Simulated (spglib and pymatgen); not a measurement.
Simulated powder pattern, Cu Kα, λ = 1.54184 Å (kinematic, ideal powder, no thermal factors, no anomalous dispersion; the 14 strongest lines at most, above 1 %, up to 2θ = 90°):

```csv
2θ (°),I/Imax (%)
16.24,33
23.05,14
24.21,100
25.81,35
31.55,46
32.82,27
36.12,20
39.43,47
41.20,17
44.92,15
48.64,15
49.59,17
62.05,15
68.08,17
```

Q: Pick the candidate that matches the pattern.
A) Ba3Sr, I4/mmm (No. 139), a = b = 6.3052 Å, c = 13.0334 Å, α = β = γ = 90.00°
B) SrI2, P4₂/mnm (No. 136), a = b = 7.7186 Å, c = 4.9741 Å, α = β = γ = 90.00°
C) BaSr3, Fm-3m (No. 225), a = b = c = 9.7501 Å, α = β = γ = 90.00°
D) CuI, R3m, hexagonal axes (No. 160), a = b = 4.2474 Å, c = 41.8178 Å, α = β = 90.00°, γ = 120.00°

A: B, SrI2, P4₂/mnm (No. 136), a = b = 7.7186 Å, c = 4.9741 Å, α = β = γ = 90.00°

Other candidates: Ba3Sr, DFT-relaxed, Materials Project mp-1183345; CuI, DFT-relaxed, Materials Project mp-32750; BaSr3, DFT-relaxed, Materials Project mp-1183324.

Coordinates from mp-1187178 of the Materials Project (computed, not measured). Analysis: spglib and pymatgen, 0.01 Å.
